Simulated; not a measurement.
Unnamed-code run on HfO₂ (I4mm, 3 atoms in the cell): self-consistent single point.

Level of theory: PBE, harder PAW files (source: dft) (plane waves; the unnamed code).

```xyz
3
Lattice="0.0000 2.5324 2.5324 2.5324 0.0000 2.5324 2.5324 2.5324 0.0000" Properties=species:S:1:pos:R:3 pbc="T T T"
Hf     0.0000     0.0000     0.0500
O      1.2662     1.2662     1.2662
O      3.7986     3.7986     3.7986
```

Reference input (self-consistent single point, DFT, PBE, plane waves, default PAW files): basis.ecutwfc = 30.9 Ry; kpoints.mp_grid.grid = 8 8 8; hamiltonian.xc = pbe; hamiltonian.pseudopotentials = {kind: paw} (the program's default PAW files); scf.occupations.method = fermi_dirac; scf.occupations.width = 0.0015 Ry. This run's input differs from it in these lines:

Input for the unnamed code:
```diff
@@ -11,3 +11,3 @@
 basis:
-  ecutwfc: 30.9 Ry
+  ecutwfc: 102.5 Ry
 kpoints:
@@ -19,2 +19,3 @@
     kind: paw
+    source: dft
 scf:
```

Log, with long lists cut:

```
SCF iter   1: F=—  HF=-16878.169338 eV  |F-HF|=—  |Δ(HF+E_count)|=         —  Δρ=8.78e-2  dr2=1.83e0  ethr=3.10e-3  ⟨swp⟩=5.2  Hψ=5484  notcnv=0
all-band conjugate gradients solve this SCF's bands
preconditioner: auto → none
SCF iter   2: F=—  HF=-16877.615715 eV  |F-HF|=—  |Δ(HF+E_count)|=   5.54e-1  Δρ=2.97e-2  dr2=2.24e-1  ethr=3.10e-3  ⟨swp⟩=3.0  Hψ=3398  notcnv=0
   [... lines left out ...]
SCF iter   5: F=—  HF=-16877.549219 eV  |F-HF|=—  |Δ(HF+E_count)|=   1.62e-3  Δρ=2.55e-3  dr2=8.03e-4  ethr=1.87e-5  ⟨swp⟩=2.0  Hψ=2465  notcnv=0
SCF iter   6: F=—  HF=-16877.549668 eV  |F-HF|=—  |Δ(HF+E_count)|=   4.49e-4  Δρ=3.66e-4  dr2=1.73e-5  ethr=2.11e-6  ⟨swp⟩=2.0  Hψ=1871  notcnv=0
SCF iter   7: F=—  HF=-16877.549759 eV  |F-HF|=—  |Δ(HF+E_count)|=   9.12e-5  Δρ=4.51e-5  dr2=2.69e-7  ethr=4.56e-8  ⟨swp⟩=2.0  Hψ=2477  notcnv=0
SCF iter   8: F=-16877.549759 eV  HF=-16877.549759 eV  |F-HF|=4.03e-9  |Δ(HF+E_count)|=   2.62e-7  Δρ=6.30e-6  dr2=7.21e-9  ethr=2.63e-10  ⟨swp⟩=6.7  Hψ=6448  notcnv=0
SCF 1 converged in 8 iterations: F = -16877.549759 eV  dr2 = 7.21e-9
Free energy (F): -16877.549759 eV
Internal energy: -16877.549759 eV  (E = F + TS)
E sigma→0 (E₀):  -16877.549759 eV
Fermi energy:    16.963853 eV
--- Forces (eV/Å), atoms counted from 1 ---
  atom   1  Hf    -0.00000000     0.00000000    -0.28367591
  atom   2  O     -0.00000000    -0.00000000     0.14172068
  atom   3  O     -0.00000000     0.00000000     0.14172068
--- Stress (GPa, compression-positive) ---
        5.294049       0.000000       0.000000
        0.000000       5.294049       0.000000
        0.000000       0.000000       5.287053
  P = ⅓ Tr σ = 5.2917 GPa (52.917 kbar)
  The stress holds the Pulay correction. Without it, at fixed plane waves, as pw.x and ABINIT print it: P = 5.2849 GPa
```

The run converged in 8 iterations. Against the reference run the pressure hardly changes (5.23 to 5.29 GPa), the largest force hardly changes (0.283 to 0.284 eV/Å) and the gap on the mesh moves little (3.796 to 3.788 eV).

The starting cell has typed, rounded lattice constants, without a prior relaxation at this level. Its lattice was rescaled by up to half a per cent. One atom was moved a little off its site on purpose. Spin-orbit coupling is off. The unnamed code's pressure includes its estimate of the finite-basis (Pulay) stress.
